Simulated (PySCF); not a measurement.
SMILES [SiH2]([SiH2]B)S (H7BSSi2), singlet (GFN2-xTB optimised geometry):

```
11

B      2.048     0.404    -1.582
Si     1.380    -0.502     0.000
Si    -0.959    -0.502     0.000
S     -1.713     1.529     0.000
H      2.180    -0.166    -2.596
H      2.271     1.553    -1.587
H      1.776     0.068     1.305
H      1.713    -1.930     0.150
H     -1.623    -1.140     1.138
H     -1.606    -1.006    -1.207
H     -1.087     1.930     1.096
```

Computed with PBE/def2-TZVP run with PySCF.

Question: What are the frontier orbital energies and the dipole moment?

Answer: HOMO-2 -7.69 eV, HOMO-1 -7.39 eV, HOMO -6.00 eV, LUMO -3.71 eV, LUMO+1 -1.18 eV; dipole moment 1.30 D.

On the same geometry PBE0/def2-TZVP (PySCF 2.14.0) gives HOMO-2 -8.95 eV, HOMO-1 -8.52 eV, HOMO -7.14 eV, LUMO -2.78 eV, LUMO+1 -0.32 eV; dipole moment 1.50 D.

Meta-Löwdin charges at PBE/def2-TZVP: B1 -0.19, Si2 0.19, Si3 0.34, S4 -0.30, H5 0.05, H6 0.05, H7 -0.06, H8 -0.06, H9 -0.06, H10 -0.06, H11 0.11.
